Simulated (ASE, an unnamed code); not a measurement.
# Electronic structure of random fcc alloy of Ir and Pd (108 atoms), part 2 of 2

What does DFT give for random fcc alloy of Ir and Pd (108 atoms) as built?

unnamed code; Kohn-Sham DFT, PBE, PAW (set soft_2), plane waves.

The cell: 94 Ir and 14 Pd. The host structure and its lattice constant were typed by rule, without a check against the phase diagram. No spin–orbit coupling is included.

So far. Step 2 (Plane-wave single point): The stored curve holds about 986 of the 1850 electrons; the rest, give or take the few that broadening carries across the Fermi level, lie in deeper levels below its range.

### Step 2. Plane-wave single point (continued)

Valence density in the ac plane at fractional y = 0.000, with atoms of Ir and Pd within 0.2 Å of it. It is the smooth field of the valence electrons, not physical close to the nuclei.

Ten even steps from '_' (0 e/Å³) to '@' (13 e/Å³), each cell a mean:
```
++--..____________--++++--____________..==++==..____________::++
..__________________....__________________....________________..
________::--::______________..::--..______________..--::..______
______..++**++::____________--****==..__________..==****--______
______..==**==..____________::++++--..__________..--**++::______
________......________________....__________________....________
--..______________..----..______________::--::________________::
**==..__________..++@@%%==____________..++**++::____________::**
**==..____________==%%##--____________..==++==..____________::++
..__________________....__________________....________________..
________::--::..____________..----::______________..--::..______
______..++****::____________::****==..__________..==****--______
______..--++==::____________::==++--..____________--++++::______
__________....________________....__________________....________
--..______________..--::..______________::==--..______________::
@@**..__________..==****--____________..**@@%%--____________--%%
%%++..____________--++++::____________..++%%**::____________::##
..__________________....__________________....________________..
________::--::________________::==::______________..::::..______
______..++**++::____________::##@@##::____________--****--______
______..==++==..____________..**%%++..____________--++++--______
________......________________......________________....________
::..______________..::::..______________::--::______________..::
**==..____________--****--____________..++**++::____________--**
```
Columns run along a (11.5 Å), rows up along c (11.5 Å). Atoms in or near the plane, at fractional coordinates: Ir at (0.00, 0.00), Ir at (0.16, 0.17), Pd at (0.00, 0.33), Ir at (0.17, 0.50), Ir at (0.00, 0.67), Ir at (0.17, 0.83), Ir at (0.33, 0.00), Pd at (0.51, 0.17), Ir at (0.33, 0.33), Ir at (0.50, 0.50), Pd at (0.33, 0.66), Ir at (0.50, 0.83), Ir at (0.67, 0.00), Ir at (0.84, 0.17) and more.

Electrostatic potential energy in the ac plane at fractional y = 0.000, with atoms of Ir and Pd within 0.2 Å of it. With pseudopotentials it is smooth inside the atoms' cores, unlike the true potential.

Ten even steps from '0' (-52 eV) to '9' (28 eV), each cell a mean:
```
02699999730037999996201589999741
56899889875578988998656899889975
99974347999998633589999985346899
99851004899997300269999962003799
99852015899998410269999962014799
89986568999999765789888987557998
35799999865579999997434689999864
01589999730148999985100489999830
02699999741248999996212589999841
56898889976689988898766899889986
99974346899998633479999985336899
99851003899997300159999962003799
99962014899998411269999963014799
99987568998899866789989987567999
46899999853368999998545799999975
03699999620037999996201589999851
13799999630147999997312589999852
67898889875679998999767899889986
99974347999999754589999986335899
99851014899998510259999972002699
99852015899999631369999973113799
89986568998899876789888987557898
35899999864468999997434699999864
02699999620037999985100489999730
```
Columns run along a (11.5 Å; values clipped at the 3rd and 97th percentile), rows up along c (11.5 Å). Atoms in or near the plane, at fractional coordinates: Ir at (0.00, 0.00), Ir at (0.16, 0.17), Pd at (0.00, 0.33), Ir at (0.17, 0.50), Ir at (0.00, 0.67), Ir at (0.17, 0.83), Ir at (0.33, 0.00), Pd at (0.51, 0.17), Ir at (0.33, 0.33), Ir at (0.50, 0.50), Pd at (0.33, 0.66), Ir at (0.50, 0.83), Ir at (0.67, 0.00), Ir at (0.84, 0.17) and more.

Within 0.4 eV of the Fermi level the largest share is Ir d (87 % of the projected weight).

### Step 3. Structure statistics

Bonds and neighbours are counted at the geometry of the runs.

Density 21.2 g/cm³, 14.22 Å³ an atom.

Pair distribution functions g(r), in bins of 0.2 Å:

| r (Å) | total | Ir-Ir | Ir-Pd | Pd-Pd |
| --- | --- | --- | --- | --- |
| 2.60 | 2.40 | 2.44 | 2.27 | 2.62 |
| 2.80 | 6.80 | 6.65 | 7.40 | 3.36 |
| 3.00 | 0.00 | 0.00 | 0.00 | 0.00 |
| 3.20 | 0.00 | 0.00 | 0.00 | 0.00 |
| 3.40 | 0.00 | 0.00 | 0.00 | 0.00 |
| 3.60 | 0.00 | 0.00 | 0.00 | 0.00 |
| 3.80 | 2.25 | 2.23 | 2.36 | 1.69 |
| 4.00 | 0.05 | 0.05 | 0.03 | 0.00 |
| 4.20 | 0.00 | 0.00 | 0.00 | 0.00 |
| 4.40 | 0.00 | 0.00 | 0.00 | 0.00 |
| 4.60 | 2.31 | 2.32 | 2.38 | 1.14 |
| 4.80 | 3.81 | 3.80 | 3.81 | 4.45 |
| 5.00 | 0.00 | 0.00 | 0.00 | 0.00 |
| 5.20 | 0.00 | 0.00 | 0.00 | 0.00 |
| 5.40 | 2.26 | 2.28 | 2.12 | 2.96 |
| 5.60 | 0.04 | 0.03 | 0.08 | 0.00 |
| 5.80 | 0.00 | 0.00 | 0.00 | 0.00 |
| 6.00 | 2.77 | 2.77 | 2.80 | 2.37 |
| 6.20 | 0.91 | 0.90 | 0.92 | 0.99 |
| 6.40 | 0.00 | 0.00 | 0.00 | 0.00 |
| 6.60 | 0.93 | 0.94 | 0.91 | 0.99 |
| 6.80 | 0.09 | 0.09 | 0.09 | 0.14 |
| 7.00 | 0.00 | 0.01 | 0.00 | 0.00 |
| 7.20 | 5.25 | 5.25 | 5.17 | 5.77 |
| 7.40 | 0.00 | 0.00 | 0.00 | 0.00 |
| 7.60 | 0.36 | 0.35 | 0.40 | 0.21 |
| 7.80 | 0.22 | 0.22 | 0.19 | 0.21 |

Neighbours by pair of elements; one cutoff, the widest of the pairs' first minima of g(r), serves all pairs of this metal:

```
pair A-B  cutoff (Å)  bonds  mean length (Å)  spread (Å)  shortest (Å)  B about A  A about B
   Ir-Ir        3.18    487             2.72       0.029          2.64       10.4       10.4
   Ir-Pd        3.18    154             2.72        0.03          2.64       1.64         11
   Pd-Pd        3.18      7             2.70       0.024          2.67          1          1
```

How many atoms have how many bonded neighbours:

```
element  mean  12
     Ir    12  94
     Pd    12  14
```

First main peaks of g(r), for some of the pairs, lie near 2.72 Å (Ir-Ir), 2.72 Å (Ir-Pd) and 2.70 Å (Pd-Pd). Counting bonds as in the table, all Ir atoms have 12 and all Pd atoms have 12 bonded neighbours.

A closer look about Ir47, which bears the longest force: 13 atoms, nearest first, numbered in the order of the input, with positions taken from that point.

```csv
atom,x,y,z,distance (Å),bonds,Fx,Fy,Fz (eV/Å)
Ir47,0.00,0.00,0.00,0.00,12,1.01,1.01,0.75
Ir37,-1.88,0.06,1.88,2.66,12,-0.02,-0.47,0.86
Pd70,-1.89,-1.88,0.01,2.67,12,-0.32,-0.51,0.15
Pd72,0.00,-1.90,-1.88,2.67,12,0.52,-0.11,-0.92
Ir106,1.94,-1.88,-0.01,2.70,12,-0.08,-0.10,0.43
Ir81,1.95,0.03,-1.89,2.71,12,-0.32,-0.13,-0.80
Ir64,0.00,-1.92,1.92,2.72,12,0.34,0.07,0.06
Pd45,-1.91,0.02,-1.94,2.73,12,0.08,0.36,0.23
Ir46,-1.88,1.98,0.01,2.73,12,-0.05,-0.40,-0.23
Ir48,0.02,1.93,-1.95,2.74,12,0.20,0.44,0.70
Ir40,0.03,1.95,1.93,2.74,12,-0.15,0.27,-0.41
Ir73,1.97,0.01,1.92,2.75,12,0.17,0.25,-0.09
Ir82,1.96,1.94,0.01,2.76,12,-0.41,-0.06,0.13
```

The column of bonds counts only the pairs Ir-Ir within 3.18 Å, Ir-Pd within 3.18 Å, Pd-Pd within 3.18 Å; other neighbours, such as metal atoms beside each other in a compound, aren't counted, and periodic images can show an atom twice.

### Step 4. Outcome

```yaml
free_energy_per_atom: -11291.9795 eV/atom
density: 21.15 g/cm³
pressure: 8.625 GPa
r_m_s_force_component: 0.4246 eV/Å
wall_time_of_the_1_dft_run: 9.8 min
```

319 levels are partly filled, by over 2 % (on the run's k-points), as in a metal. Counting bonds as in the table, all Ir atoms have 12 and all Pd atoms have 12 bonded neighbours.

What to keep in mind: The geometry was built by rule, was displaced at random and isn't relaxed at this level: its force components are 0.42 eV/Å r.m.s. The pressure of 8.6 GPa means that a free cell would grow at this level.

Wall times in the study that this comes from, which may hold more runs than are used here (Ir47Pd7, 108 atoms), on shared hosts:

| program | run | level | k-mesh | cutoff | hardware | wall time |
| --- | --- | --- | --- | --- | --- | --- |
| ASE | building the cell | – | – | – | 1 thread of Intel Xeon at 2.80GHz (Skylake/Cascade Lake) | 0.9 s |
| unnamed code | SCF and DOS | PBE | 2×2×2 | 420 eV | 8 threads of Arm Neoverse V2 | 9.8 min |

[Logs are printed without paths, hosts, clocks, repeated set-up lines and the standing remarks that a program may print on its own settings, such as how far it seeks lower states.]

[Hosts, paths, dates, database ids (printed as entryN), source tags and the programs' standing remarks are cut or masked in the printed files.]
